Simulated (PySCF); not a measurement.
Gas-phase reaction: Al2H6 + 2 C → 2 AlCH3

Computed with PySCF and rigid-rotor harmonic-oscillator thermochemistry at 1 bar. † marks an energy on the PBE0/def2-TZVP geometry and frequencies; other levels use their own. CCSD(T) freezes the core. Open shells (unrestricted): C (multiplicity 3); the rest are closed-shell singlets. Spin-orbit splitting is ignored; it lowers the true energy and changes the entropy of C. Al2H6, AlCH3: computed as isolated molecules; such fragments, hydroxides, amides, oligomers or adducts are transient or little studied in the gas. CCSD(T) isn't extrapolated to the basis-set limit.

r2SCAN/def2-TZVP† gives ΔH°(298 K) = -1165 kJ.

Task: What do PBE0/def2-SVP†, CCSD(T)/def2-TZVPP†, PBE/def2-SVP give?

Result: PBE0/def2-SVP†: -1236 kJ; CCSD(T)/def2-TZVPP†: -1145 kJ; PBE/def2-SVP: -1278 kJ. For scale, ΔH°(298 K) is -1165 kJ at this level, -1198 kJ at ωB97M-V/def2-TZVP†, and runs from -1414 to -810 kJ over the 19 levels computed.
